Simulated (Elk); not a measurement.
Worked example: self-consistent single point of Li2Se (P1, 3 atoms in the cell) in Elk.

Computed with LDA (PW92), all-electron FP-LAPW, Elk's shipped species files, APW+lo basis with extra local orbitals run with Elk 10.2.4.

```
Li2Se
1.0
    0.00000     3.00000     3.00000
    3.00000     0.00000     3.00000
    3.00000     3.00000     0.00000
Li Se
2 1
Cartesian
  1.48034   1.48765   1.52206
  4.49356   4.51804   4.46261
  0.02610  -0.00569   0.01533
```

Reference input (self-consistent single point, DFT, PBE, all-electron FP-LAPW, Elk's shipped species files, APW+lo basis with extra local orbitals): xctype = 20; rgkmax = 7.5; swidth = 0.000734986 Ha; ngridk = 5 5 5; gmaxvr = 16 1/bohr; nxlo = 2; lorbcnd = true; lmaxi = 3; maxscl = 100. This run's input differs from it in these lines:

```diff
@@ -2,5 +2,2 @@
   0
-
-xctype
-  20
```

Log, with long lists cut:

```
│ Self-consistent loop started │
│ Loop number : 1 │
 total energy                :     -2447.09784418
│ Loop number : 2 │
 total energy                :     -2447.01501952
RMS change in Kohn-Sham potential (target) :   0.5813676110E-01 (  0.1000000000E-05)
Absolute change in total energy (target)   :   0.8282465576E-01 (  0.1000000000E-03)
│ Loop number : 3 │
 total energy                :     -2446.29342268
RMS change in Kohn-Sham potential (target) :   0.4992620425E-01 (  0.1000000000E-05)
Absolute change in total energy (target)   :   0.7423030070     (  0.1000000000E-03)
│ Loop number : 4 │
   [... lines left out ...]
Absolute change in total energy (target)   :   0.8109694850E-03 (  0.1000000000E-03)
│ Loop number : 13 │
 total energy                :     -2442.05126976
RMS change in Kohn-Sham potential (target) :   0.1834419887E-06 (  0.1000000000E-05)
Absolute change in total energy (target)   :   0.2285662044E-03 (  0.1000000000E-03)
│ Loop number : 14 │
 total energy                :     -2442.05126846
RMS change in Kohn-Sham potential (target) :   0.2109506016E-07 (  0.1000000000E-05)
Absolute change in total energy (target)   :   0.5844380985E-04 (  0.1000000000E-03)
Convergence targets achieved

│ Loop number : 15 │

Energies :
 Fermi                       :     0.665532535250E-01
 total energy                :     -2442.05126851

Density of states at Fermi energy :   0.1351800931E-06
 (states/Hartree/unit cell)

Estimated indirect band gap :   0.1111905089
 from k-point      1 to k-point     79
Estimated direct band gap   :   0.1157389533
 at k-point      1

Charges :
 core                        :    18.00000000
 valence                     :    22.00000000
 interstitial                :    3.111817998
 muffin-tins (core leakage)
  species :    1 (Li)
   atom    1                 :    2.146014749     (   0.000000000    )
   atom    2                 :    2.146330211     (   0.000000000    )
  species :    2 (Se)
   atom    1                 :    32.59583704     (  0.6044636618E-04)
 total in muffin-tins        :    36.88818200
 total calculated charge     :    39.99161801
 total charge                :    40.00000000
 error                       :   0.8381992771E-02

│ Self-consistent loop stopped │
```

The run converged in 15 iterations. The count includes the last loop, which Elk runs after its targets are met. Against the reference run the gap on the mesh goes from 3.173 to 3.026 eV.

The starting cell has typed, rounded lattice constants, without a prior relaxation at this level. Its atoms were displaced at random from the sites of space group no. 225. Values depend on the basis (sphere radii, cutoffs, local orbitals), which need not be converged.

Cost on one core of a shared machine: roughly 4 min.
